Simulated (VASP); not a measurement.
## Be2SnCl with r2SCAN: from relaxation to properties

Aim: relax Be2SnCl, then compute properties on the relaxed cell. The steps: rough relaxation of the start cell, full relaxation (r2SCAN), density, ELF and potential (r2SCAN), bands along the symmetry lines (r2SCAN), total and projected DOS (r2SCAN), field gradients at the nuclei (r2SCAN) and band structure (r2SCAN + SOC). The cell is invented: other elements were put on sites of a known structure type. It may not be a known or stable phase.

Program: VASP 6.6.1. Level of theory: r2SCAN; plane waves and PAW (Be, Sn_d, Cl). Results are calculated unless marked as measured.

## 1. The starting structure

Before any relaxation, the start is as follows. It takes space group R-3m (No. 166, trigonal). Conventional cell: a = 3.618 Å, b = 3.618 Å, c = 18.528 Å, α = 90.00°, β = 90.00°, γ = 120.00°. Nearest to Be lie 3 Sn at 2.52 Å. Nearest to Sn lie 6 Be at 2.52 Å. Nearest to Cl lie 6 Be at 2.68 Å. Farther neighbours and most contacts between anions are not listed.

## 2. Rough relaxation of the start cell

The start is only an estimate, so a cheap relaxation brings it near a minimum before any careful run. r2SCAN adds the kinetic-energy density, costs more than a GGA and is run with LASPH.

INCAR reads:

```
SYSTEM = Be2SnCl
PREC = Normal
ENCUT = 400
EDIFF = 1E-05
NELM = 60
ISMEAR = -1
SIGMA = 0.05
LREAL = .FALSE.
ALGO = Normal
METAGGA = R2SCAN
LASPH = .TRUE.
NBANDS = 18
LORBIT = 11
LWAVE = .FALSE.
LCHARG = .FALSE.
KPAR = 2
IBRION = 2
NSW = 40
ISIF = 3
EDIFFG = -0.04
```

POSCAR reads:

```
Be2SnCl
1.0
    1.8092311600      1.0445601000      6.1758609800
   -1.8092311600      1.0445601000      6.1758609800
    0.0000000000     -2.0891201900      6.1758609800
Be Sn Cl
2 1 1
Direct
    0.2423799900      0.2423799900      0.2423799900
    0.7576200100      0.7576200100      0.7576200100
    0.5000000000      0.5000000000      0.5000000000
    0.0000000000      0.0000000000      0.0000000000
```

KPOINTS reads:

```
Automatic mesh
0
Gamma
5 5 5
0 0 0
```

The projector-augmented-wave data sets are Be, Sn_d and Cl (PBE family, release 64).

Command:

```
$ mpirun -np 2 vasp_std
```

Log:

```text
[banner, memory and clock lines left out]
running    2 mpi-ranks, on    1 nodes
 distrk:  each k-point on    1 cores,    2 groups
 distr:  one band on    1 cores,    1 groups

 POSCAR found type information on POSCAR BeSnCl
 POSCAR found :  3 types and       4 ions
|                                                                             |
|               ----> ADVICE to this user running VASP <----                  |
|                                                                             |
|     You enforced a specific xc type in the INCAR file but a different       |
|     [... a line on the potential file left out ...]
|     I HOPE YOU KNOW WHAT YOU ARE DOING!                                     |
|                                                                             |

 LDA part: xc-table for (None), standard interpolation
 POSCAR, INCAR and KPOINTS ok, starting setup
 FFT: planning ... GRIDC
 FFT: planning ... GRID_SOFT
 FFT: planning ... GRID
 WAVECAR not read
 entering main loop
       N       E                     dE             d eps       ncg     rms          rms(c)
DAV:   1     0.122756750875E+03    0.12276E+03   -0.10536E+04   686   0.139E+03
DAV:   2    -0.258468700810E+02   -0.14860E+03   -0.14472E+03   734   0.343E+02
DAV:   3    -0.423761767123E+02   -0.16529E+02   -0.16213E+02   900   0.106E+02
DAV:   4    -0.428631284639E+02   -0.48695E+00   -0.48633E+00   824   0.195E+01
DAV:   5    -0.428743008094E+02   -0.11172E-01   -0.11171E-01   972   0.300E+00    0.648E+00
DAV:   6    -0.382015790345E+02    0.46727E+01   -0.10072E+00   822   0.125E+01    0.377E+00
DAV:   7    -0.381742801228E+02    0.27299E-01   -0.38670E-01   892   0.386E+00    0.955E-01
DAV:   8    -0.381882269217E+02   -0.13947E-01   -0.65845E-02   848   0.186E+00    0.341E-01
DAV:   9    -0.381888808895E+02   -0.65397E-03   -0.62793E-03   904   0.945E-01    0.874E-02
DAV:  10    -0.381890100397E+02   -0.12915E-03   -0.48652E-04   764   0.205E-01    0.538E-02
DAV:  11    -0.381890741833E+02   -0.64144E-04   -0.13388E-04   782   0.102E-01    0.190E-02
DAV:  12    -0.381890772826E+02   -0.30993E-05   -0.98791E-06   516   0.288E-02
   1 F= -.38189077E+02 E0= -.38185091E+02  d E =-.381891E+02
 curvature:   0.00 expect dE= 0.000E+00 dE for cont linesearch  0.000E+00
 trial: gam= 0.00000 g(F)=  0.113E-03 g(S)=  0.528E-01 ort = 0.000E+00 (trialstep = 0.100E+01)
 search vector abs. value=  0.529E-01
 bond charge predicted
       N       E                     dE             d eps       ncg     rms          rms(c)
DAV:   1    -0.383151904200E+02   -0.12612E+00   -0.31629E+00   820   0.148E+01    0.168E+00
DAV:   2    -0.382547033728E+02    0.60487E-01   -0.13938E-01   886   0.404E+00    0.905E-01
DAV:   3    -0.382300557685E+02    0.24648E-01   -0.46301E-02   838   0.221E+00    0.234E-01
DAV:   4    -0.382294337069E+02    0.62206E-03   -0.52282E-03   828   0.652E-01    0.829E-02
DAV:   5    -0.382294478907E+02   -0.14184E-04   -0.49585E-04   952   0.204E-01    0.418E-02
DAV:   6    -0.382294586973E+02   -0.10807E-04   -0.39236E-05   744   0.533E-02    0.130E-02
DAV:   7    -0.382294602988E+02   -0.16015E-05   -0.25764E-06   384   0.138E-02
   2 F= -.38229460E+02 E0= -.38224669E+02  d E =-.403830E-01
[...]
3 F= -.38243738E+02 E0= -.38240039E+02  d E =-.546609E-01
[...]
4 F= -.38248464E+02 E0= -.38244460E+02  d E =-.593863E-01
[...]
5 F= -.38248646E+02 E0= -.38244773E+02  d E =-.595683E-01
[...]
6 F= -.38254968E+02 E0= -.38251456E+02  d E =-.632229E-02
[...]
7 F= -.38255821E+02 E0= -.38252078E+02  d E =-.717550E-02
[...]
8 F= -.38259579E+02 E0= -.38255193E+02  d E =-.375813E-02
 trial-energy change:   -0.003758  1 .order   -0.003842   -0.005468   -0.002215
 step:   2.8159(harm=  2.3921)  dis= 0.03303  next Energy=   -38.260585 (dE=-0.476E-02)
 bond charge predicted
       N       E                     dE             d eps       ncg     rms          rms(c)
DAV:   1    -0.382604730834E+02   -0.89902E-03   -0.70796E-02   688   0.148E+00    0.200E-01
DAV:   2    -0.382602184196E+02    0.25466E-03   -0.24699E-03   932   0.340E-01    0.889E-02
DAV:   3    -0.382601900292E+02    0.28390E-04   -0.35212E-04   868   0.164E-01    0.551E-02
DAV:   4    -0.382601981354E+02   -0.81062E-05   -0.45561E-05   788   0.587E-02
   9 F= -.38260198E+02 E0= -.38254840E+02  d E =-.437707E-02
 curvature:  -1.44 expect dE=-0.234E-03 dE for cont linesearch -0.766E-04
 trial: gam= 0.00000 g(F)=  0.626E-04 g(S)=  0.995E-04 ort =-0.552E-03 (trialstep = 0.170E+01)
 search vector abs. value=  0.162E-03
 reached required accuracy - stopping structural energy minimisation
```

It took 3.6 min on 2 MPI ranks of Intel Xeon Platinum 8488C (Sapphire Rapids), shared host; peak memory 0.38 GiB; 6.5 min of CPU time.

Lines that name or quote the potential files are left out of all logs, and their timing lines are given in words.

Parts of OUTCAR (step 2):

```text
ion  position               nearest neighbor table
   1  0.242  0.242  0.242-   3 2.52   3 2.52   3 2.52
   2  0.758  0.758  0.758-   3 2.52   3 2.52   3 2.52
   3  0.500  0.500  0.500-   1 2.52   2 2.52   1 2.52   1 2.52   2 2.52   2 2.52
   4  0.000  0.000  0.000-

  LATTYP: Found a trigonal (rhomboedric) cell.
 ALAT       =     6.5196381830
 COS(alpha) =     0.8459821261

 Subroutine GETGRP returns: Found 12 space group operations
 (whereof 12 operations were pure point group operations)

The static configuration has the point symmetry D_3d.

 Found     19 irreducible k-points:

   k-points           NKPTS =     19   k-points in BZ     NKDIM =     19   number of bands    NBANDS=     18

   dimension x,y,z NGX =    32 NGY =   32 NGZ =   32
   dimension x,y,z NGXF=    64 NGYF=   64 NGZF=   64

   ENCUT  =  400.0 eV  29.40 Ry    5.42 a.u.  10.63 10.63 10.63*2*pi/ulx,y,z

   NELECT =      25.0000    total number of electrons

 k-points in reciprocal lattice and weights: Automatic mesh
   0.00000000  0.00000000  0.00000000       0.008
   0.20000000  0.00000000  0.00000000       0.048
   0.40000000  0.00000000 -0.00000000       0.048
   0.20000000  0.20000000  0.00000000       0.048
   0.40000000  0.20000000 -0.00000000       0.096
  -0.40000000  0.20000000  0.00000000       0.096
  -0.20000000  0.20000000  0.00000000       0.048
   0.40000000  0.40000000 -0.00000000       0.048
  -0.40000000  0.40000000  0.00000000       0.048
[...]
0.40000000  0.40000000  0.40000000       0.016
  -0.40000000  0.40000000  0.40000000       0.048

 average (electrostatic) potential at core
       1 -35.7058       2 -35.7058       3-105.5370       4 -94.4972

 E-fermi :   6.5502

 k-point     1 :       0.0000    0.0000    0.0000
  band No.  band energies     occupation
    ...
      7      -4.3263      2.00000
      8      -1.5497      2.00000
      9       1.9651      2.00000
     10       1.9651      2.00000
     11       3.8471      2.00000
     12       6.9146      0.00137
     13      10.0422      0.00000
     14      10.0422      0.00000
     15      10.4167      0.00000
     16      10.4167      0.00000
    ...

 k-point     2 :       0.2000    0.0000    0.0000
  band No.  band energies     occupation
    ...
      8      -1.0535      2.00000
      9       0.6689      2.00000
     10       1.6967      2.00000
     11       3.9246      2.00000
     12       6.4190      1.86478
     13       8.0557      0.00000
     14       8.2147      0.00000
     15       9.9154      0.00000
     16      10.4951      0.00000
     17      11.3046      0.00000
    ...

 k-point     3 :       0.4000    0.0000   -0.0000
  band No.  band energies     occupation
    ...
      8      -0.7408      2.00000
      9       0.2279      2.00000
     10       1.3131      2.00000
     11       2.0782      2.00000
     12       3.9325      2.00000
     13       6.8764      0.00293
     14       7.8003      0.00000
     15       7.9401      0.00000
     16      11.2964      0.00000
     17      11.4087      0.00000
    ...

  Total       -0.0110178     -0.0110178     -0.0894632      0.0000000     -0.0000000      0.0000000
  in kB       -0.2537079     -0.2537079     -2.0600824      0.0000000     -0.0000000      0.0000000
  external PRESSURE =      -0.8558327 kB  Pullay stress =       0.0000000 kB

  energy-cutoff  :      400.00
  volume of cell :       69.58
      direct lattice vectors                 reciprocal lattice vectors
     1.758145222  1.015065620  6.497857461     0.284390615  0.164192998  0.051298960
    -1.758145222  1.015065620  6.497857461    -0.284390615  0.164192998  0.051298960
    -0.000000000 -2.030131229  6.497857461     0.000000000 -0.328385996  0.051298961

 POSITION                                       TOTAL-FORCE (eV/Angst)
 -----------------------------------------------------------------------------------
     -0.00000      0.00000      4.77872         0.000000     -0.000000     -0.025463
     -0.00000      0.00000     14.71485        -0.000000      0.000000      0.025463
     -0.00000      0.00000      9.74679        -0.000000      0.000000     -0.000000
      0.00000      0.00000      0.00000         0.000000      0.000000      0.000000
 -----------------------------------------------------------------------------------
    total drift:                               -0.000000     -0.000000      0.000000

  FREE ENERGIE OF THE ION-ELECTRON SYSTEM (eV)
  ---------------------------------------------------
  free  energy   TOTEN  =       -38.2601981354 eV

  energy  without entropy=      -38.2494821540  energy(sigma->0) =      -38.25484014

 reached required accuracy - stopping structural energy minimisation

 total charge
# of ion       s       p       d       tot
------------------------------------------
    1        0.380   0.378   0.000   0.758
    2        0.380   0.378   0.000   0.758
    3        1.142   1.412   9.977  12.532
    4        1.616   3.508   0.000   5.123
--------------------------------------------------
tot          3.518   5.676   9.977  19.172

[... 3 further parts left out ...]
```

CONTCAR:

```
Be2SnCl
   1.00000000000000
     1.7581452216209530    1.0150656198508288    6.4978574607374702
    -1.7581452216209530    1.0150656198508288    6.4978574607374702
    -0.0000000000000000   -2.0301312294721132    6.4978574606496808
  Be              Sn              Cl
     2     1     1
Direct
     0.2451436169208073    0.2451436169208073    0.2451436169207540
     0.7548563830791927    0.7548563830791927    0.7548563830792459
     0.5000000000000000    0.5000000000000000    0.5000000000000000
     0.0000000000000000    0.0000000000000000    0.0000000000000000
```

This run has no spin polarisation. Its electron count is odd, so without a moment it is a metal by construction. The k-mesh is coarse for a metal. This relaxation is a rough one on cheap settings, only to bring the start near its minimum. The PAW data sets were made with PBE, which is usual practice but a small mismatch for other functionals. The run keeps the 12 symmetry operations of its start, so it cannot find a distortion of lower symmetry.

Relaxation path:

```
step  energy less that of the first step (eV)  largest force (eV/Å)  pressure (GPa)  volume (Å³)
   1                                   0.0000                0.0342            0.58        70.03
   2                                  -0.0404                0.0886           -0.06        70.65
   3                                  -0.0547                0.1499           -1.14        71.77
   4                                  -0.0594                0.1638           -0.72        71.36
   5                                  -0.0596                0.1645           -0.82        71.42
   6                                  -0.0659                0.1648           -0.14        70.35
   7                                  -0.0667                0.1621            0.33        69.67
   8                                  -0.0705                0.0639            0.12        69.62
   9                                  -0.0711                0.0255           -0.09        69.58
```

```csv
"conventional cell, symmetrised",before,after,change
a (Å),3.618,3.516,-2.8 %
b (Å),3.618,3.516,-2.8 %
c (Å),18.528,19.494,+5.2 %
volume (Å³/atom),17.51,17.39,-0.6 %
```

The atoms that moved most (Å, as changes of fractional coordinates times the final cell):

```
atom     dx     dy      dz  length
 Be1  0.000  0.000   0.054   0.054
 Be2  0.000  0.000  -0.054   0.054
```

Final coordinates:

```xyz
4
Lattice="1.7581 1.0151 6.4979 -1.7581 1.0151 6.4979 0.0000 -2.0301 6.4979" Properties=species:S:1:pos:R:3 pbc="T T T"
Be    0.0000    0.0000    4.7787
Be    0.0000    0.0000   14.7148
Sn    0.0000    0.0000    9.7468
Cl    0.0000    0.0000    0.0000
```

This step gave:

- electrons: 25
- bands: 18
- irreducible k-points: 19
- symmetry operations: 12
- free energy (TOTEN): -38.26 eV
- energy at zero smearing: -38.25 eV
- Fermi energy: 6.550 eV
- pressure: -0.08558 GPa
- metallic: yes
- SCF cycles over all ionic steps: 56

It ends with a largest force of 0.025 eV/Å and a pressure of -0.09 GPa.

[end of part 1 of 4]

[Lines on the potential files, build, host, timing and source positions are cut from VASP's logs without a mark.]

[Logs are printed without paths, hosts, clocks, repeated set-up lines and the standing remarks that a program may print on its own settings, such as how far it seeks lower states.]

[Hosts, paths, dates, database ids (printed as entryN), source tags and the programs' standing remarks are cut or masked in the printed files.]

[A measured line is paired with the nearest computed mode of its activity, which favours agreement.]

[In band tables of VASP the shares of atoms and orbitals are scaled to a sum of 1 inside the atoms' spheres.]
